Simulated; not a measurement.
H4Si2, SMILES `[SiH2]=[SiH2]` (excited triplet) (charge 0, multiplicity 3). This triplet is an excited state, 1.08 eV above the relaxed singlet at the level composite: frozen-core CCSD(T) with HF/cc-pVQZ and the correlation energy extrapolated as X^-3 from cc-pVTZ and cc-pVQZ, plus CCSDT(Q) minus CCSD(T) in cc-pVDZ // B3LYP-D3(BJ)/def2-TZVP.

All values below come from an electronic-structure code with frozen-core CCSD(T)/cc-pVTZ // B3LYP-D3(BJ)/def2-TZVP.

Input for the program:
```yaml
crystal:
  periodic: [false, false, false]
  atoms:
    - { symbol: Si, position_ang: [1.182275, -0.223339, -0.139456] }
    - { symbol: Si, position_ang: [-1.113217, -0.46576, 0.104865] }
    - { symbol: H, position_ang: [1.915937, -0.420339, 1.136148] }
    - { symbol: H, position_ang: [1.647578, 1.039836, -0.776708] }
    - { symbol: H, position_ang: [-1.813072, 0.610744, 0.859556] }
    - { symbol: H, position_ang: [-1.806023, -0.676721, -1.191186] }
basis:
  gaussian: { orbitals: cc-pVTZ }
correlation:
  method: ccsd_t
magnetization:
  spin_polarized: true
  initial_magnetization: 2
```

Output:

```
Functional definition: HF
712 factors; integrals over basis functions are off by at most 8.2e-4 eV
mean field evaluation 1: about -15784.9685 eV, gradient 9.4e0 eV
mean field evaluation 2: about -15784.9752 eV, gradient 9.4e0 eV
mean field evaluation 4: about -15786.3785 eV, gradient 9.5e-1 eV
mean field evaluation 8: about -15786.4007 eV, gradient 1.1e-3 eV
mean field evaluation 16: about -15786.3884 eV, gradient 1.5e-1 eV
mean field -15786.40066066 eV, -580.1395238724 hartree, gradient 3.6e-6 eV, S^2 2.016063; 0 other end points of the search recorded, 0 dependent functions left out
10 core orbitals not correlated
reference -15786.40066066 eV, -580.1395238724 hartree; 7, 5 occupied and 107, 109 virtual orbitals, 712 factors
second order -5.75914967 eV of doubles, -0.00000000 eV of singles
cycle   1  -6.60301539 eV  change   -8.4e-1 eV  update   7.5e-2
cycle   2  -6.92890190 eV  change   -3.3e-1 eV  update   2.9e-2
cycle   3  -6.94849995 eV  change   -2.0e-2 eV  update   9.4e-3
cycle   4  -6.94624783 eV  change    2.3e-3 eV  update   3.7e-3
cycle   5  -6.94565199 eV  change    6.0e-4 eV  update   1.5e-3
cycle   6  -6.94578814 eV  change   -1.4e-4 eV  update   5.7e-4
cycle   7  -6.94601117 eV  change   -2.2e-4 eV  update   2.5e-4
cycle   8  -6.94607413 eV  change   -6.3e-5 eV  update   9.6e-5
cycle   9  -6.94604818 eV  change    2.6e-5 eV  update   4.6e-5
cycle  10  -6.94604559 eV  change    2.6e-6 eV  update   2.2e-5
cycle  11  -6.94604970 eV  change   -4.1e-6 eV  update   9.0e-6
perturbative correction -0.23648796 eV, -0.0086907724 hartree
Total energy: -15793.58319832 eV, -580.4034772630 hartree
```
